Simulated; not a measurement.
Species: C3H4O, SMILES `C=CC=O` (C–C–C–O torsion 180°) (charge 0, multiplicity 1).

Question: Give a relaxed geometry from PBE0-D3(BJ)/def2-TZVP.

Answer: Several could match; the one computed here: the end point of this relaxation, one of several conformers (outside a Z-matrix the atoms follow the SMILES, hydrogens last).
Z-matrix (Å, degrees):
```
C
C 1 1.3292
H 2 1.0834 1 122.30
H 1 1.0853 2 122.59 3 0.03
H 2 1.0864 3 117.05 1 -179.99
C 1 1.4674 4 116.86 2 179.98
O 6 1.2038 1 124.40 4 0.07
H 6 1.1124 7 121.11 1 -180.00
```
